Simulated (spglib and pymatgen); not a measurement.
The cell below is in an arbitrary setting: basis, origin, orientation and order of atoms are not standard.

```
CELL_PARAMETERS angstrom
      7.32612    -1.69717    -5.87404
      7.31922    -5.73973    -2.13105
     -2.14728    -4.91518    -1.25797
ATOMIC_POSITIONS crystal
  Na 0.94235 0.02435 0.31227
  Na 0.69235 0.52435 0.56227
  Na 0.19235 0.52435 0.06227
  Na 0.31735 0.77435 0.93727
  Na 0.81735 0.77435 0.43727
  Na 0.44235 0.02435 0.81227
  Tl 0.06735 0.27435 0.18727
  Tl 0.56735 0.27435 0.68727
```

### Question
Determine the space group and list the independent atoms.

### Answer
Cubic, point group m-3m, Pearson symbol cF16; the primitive cell holds 4 atoms. Sites, in one of the equivalent choices of origin:

Space group Fm-3m (No. 225); a = 7.791 Å, b = 7.791 Å, c = 7.791 Å, α = 90.00°, β = 90.00°, γ = 90.00°

| atom | site | symmetry | x | y | z |
|---|---|---|---|---|---|
| Na | 8c | -43m | 0.2500 | 0.2500 | 0.2500 |
| Na | 4b | m-3m | 0.5000 | 0.5000 | 0.5000 |
| Tl | 4a | m-3m | 0.0000 | 0.0000 | 0.0000 |

Structure: Materials Project mp-982873, relaxed with DFT. Analysis: spglib and pymatgen, 0.01 Å.
